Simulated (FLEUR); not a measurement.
Input and output of a self-consistent single point for Ru (P-3m1, 2 atoms in the cell) (FLEUR).

Level of theory: PBE, all-electron FLAPW (FLEUR), scalar-relativistic valence.

```yaml
crystal:
  lattice:
    - [1.35093, -2.33989, 0.00000]
    - [1.35093, 2.33989, 0.00000]
    - [0.00000, 0.00000, 4.26716]
  atoms:
    - { symbol: Ru, position: [0.33333, 0.66667, 0.26172] }
    - { symbol: Ru, position: [0.66667, 0.33333, 0.75000] }
```

Reference input (self-consistent single point, DFT, PBE, all-electron FLAPW (FLEUR), scalar-relativistic valence): Kmax = 4.4 1/bohr; GmaxXC = 17.6 1/bohr; xcFunctional = pbe; jspins = 1; l_soc = F; mode = hist; fermiSmearingEnergy = 0.00367493 Htr; mesh (inpgen div1-3) = 5 5 3; inpgen gamma flag = false; Gmax = 17.6 1/bohr; numbands = 0; maxIterBroyd = 15. This run's input differs from it in these lines:

```diff
@@ -62,2 +62,3 @@
          <lo type="SCLO" l="1" n="4" eDeriv="0"/>
+         <lo type="SCLO" l="0" n="5" eDeriv="2"/>
       </species>
```

Output, abridged:

```
 Iteration:     1   Distance:      82.30823048 me/bohr^3
**************FLEUR-Error*****************
Error message: differ 2: problems with solving dirac equation
Error occurred in subroutine: differ
Hint: The n=5 l=1 state of an atom with Z=44 seems to be above the reasonable energy range.
Error from PE:0/1
 Last known location:
```

The program stopped with an error at about iteration 1. 

The starting cell has typed, rounded lattice constants, without a prior relaxation at this level. Its lattice was rescaled by up to half a per cent. One atom was moved a little off its site on purpose. Values depend on the basis (sphere radii, cutoffs, local orbitals), which need not be converged.
